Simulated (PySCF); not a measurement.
CH₄GeO₂. Atoms are numbered in the order given.

```xyz
8

O      2.3817     0.2443    -0.3556
C      1.4422    -0.4653    -0.0993
Ge    -0.4145     0.3024     0.0591
O     -1.6163    -1.0161     0.2390
H      1.5772    -1.5721     0.0703
H     -0.5187     1.1175     1.3582
H     -0.7049     1.1644    -1.1904
H     -1.8677    -1.4222    -0.6005
```

The structure is a stationary point at B3LYP-D3(BJ)/def2-SVP. The structure was generated by enumeration, and PubChem lists no compound with its InChIKey, so it may never have been made. Other conformers were not sampled.

Calculation: PySCF with TDDFT-LC-ωPBE/def2-SVPD.

Vertical excitations. 

Task: Give excitation energies, oscillator strengths and character. (An estimate is asked for; the answer gives what the named calculation found.)

Result: 
| state | energy (eV) | λ (nm) | f | main pairs |
|---|---|---|---|---|
| S1 | 3.26 | 381 | 0.001 | HOMO→LUMO 92 % |
| S2 | 6.53 | 190 | 0.001 | HOMO→LUMO+1 56 %, HOMO→LUMO+2 22 % |
| S3 | 7.18 | 173 | 0.035 | HOMO→LUMO+3 41 %, HOMO→LUMO+2 31 %, HOMO→LUMO+1 20 % |
| S4 | 7.64 | 162 | 0.013 | HOMO−1→LUMO 50 %, HOMO−2→LUMO 14 %, HOMO−5→LUMO 8 % |
| S5 | 7.78 | 159 | 0.165 | HOMO→LUMO+3 34 %, HOMO→LUMO+2 34 %, HOMO→LUMO+4 12 % |
| S6 | 8.04 | 154 | 0.017 | HOMO−1→LUMO+1 52 %, HOMO−1→LUMO+2 9 %, HOMO−5→LUMO 8 % |
| S7 | 8.18 | 152 | 0.095 | HOMO−2→LUMO 45 %, HOMO−1→LUMO 25 %, HOMO−2→LUMO+1 9 % |
| S8 | 8.47 | 146 | 0.012 | HOMO−2→LUMO+1 29 %, HOMO→LUMO+4 22 %, HOMO−1→LUMO+1 13 %, HOMO−2→LUMO+2 6 % |
| S9 | 8.71 | 142 | 0.252 | HOMO→LUMO+5 31 %, HOMO→LUMO+4 22 %, HOMO−2→LUMO+1 9 %, HOMO→LUMO+6 6 % |
| S10 | 8.94 | 139 | 0.045 | HOMO→LUMO+5 27 %, HOMO→LUMO+9 13 %, HOMO→LUMO+4 10 %, HOMO−4→LUMO 7 % |
| T1 | 2.55 | 486 | 0 | HOMO→LUMO 91 % |
| T2 | 5.77 | 215 | 0 | HOMO−4→LUMO 55 %, HOMO−5→LUMO 15 %, HOMO−3→LUMO 10 % |
| T3 | 6.21 | 200 | 0 | HOMO→LUMO+1 49 %, HOMO→LUMO+2 24 % |
| T4 | 6.69 | 185 | 0 | HOMO→LUMO+3 68 % |
Triplets are in the Tamm–Dancoff approximation, which puts them higher than full response would, so one can lie above its singlet here.
